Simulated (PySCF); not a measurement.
Gas-phase reaction: 3 H2S2 → S6 + 6 H

Computed with PySCF and rigid-rotor harmonic-oscillator thermochemistry at 1 bar. † marks an energy on the PBE0/def2-TZVP geometry and frequencies; other levels use their own. MP2 freezes the core. 6-31G* has spherical d functions here. Open shells (unrestricted): H (multiplicity 2); the rest are closed-shell singlets. MP2 isn't extrapolated to the basis-set limit.

HF/6-31G* gives ΔH°(298 K) = 1170 kJ.

Task: What do ωB97X-V/def2-TZVP†, MP2/def2-TZVPP†, HF/def2-TZVP† give?

Result: ωB97X-V/def2-TZVP†: 1366 kJ; MP2/def2-TZVPP†: 1281 kJ; HF/def2-TZVP†: 1170 kJ. For scale, ΔH°(298 K) is 1170 kJ at this level, 1361 kJ at ωB97M-V/def2-TZVP†, and runs from 1170 to 1492 kJ over the 19 levels computed († marks an energy on the PBE0/def2-TZVP geometry).
